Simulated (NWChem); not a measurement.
System: C$_{3}$H$_{7}$FSi; SMILES C=CC[SiH2]F

Here is an NWChem input.

```
start job
memory heap 200 mb stack 900 mb global 1100 mb
geometry units angstroms noautosym nocenter noautoz
  Si    -0.446857    -0.981313    -0.011446
  F      0.333262    -2.411264    -0.068115
  C      0.801037     0.405078     0.213436
  C      0.080216     1.690226     0.467459
  C     -0.177724     2.631709    -0.444800
  H     -1.185233    -0.812613    -1.294211
  H     -1.395156    -1.026991     1.138141
  H      1.465703     0.140994     1.053315
  H      1.421421     0.462251    -0.696146
  H     -0.301032     1.834192     1.486626
  H      0.174293     2.542740    -1.478023
  H     -0.742549     3.531163    -0.187542
end
basis spherical
  * library def2-svp
end
dft
  xc b3lyp
  iterations 150
end
cosmo
  do_cosmo_smd true
  solvent cychexon
end
task dft energy
```

The geometry was optimised at PBE0/def2-SVP. No frequency run checked for a minimum. B3LYP is NWChem's, with the RPA form of VWN correlation. Solvent: cyclohexanone.

Level: B3LYP/def2-SVP with SMD (1 M gas to 1 M solution), gas-phase geometry. Reactions with the solvent are ignored.

### Question
What results follow from this input? (B3LYP/def2-SVP, SMD on the gas-phase geometry.) Quantities: solvation free energy (kcal/mol); cavity-dispersion-structure term (kcal/mol); dipole in solution (D).

### Answer
- solvation free energy (kcal/mol) = -2.4
- cavity-dispersion-structure term (kcal/mol) = 0.7
- dipole in solution (D) = 1.61
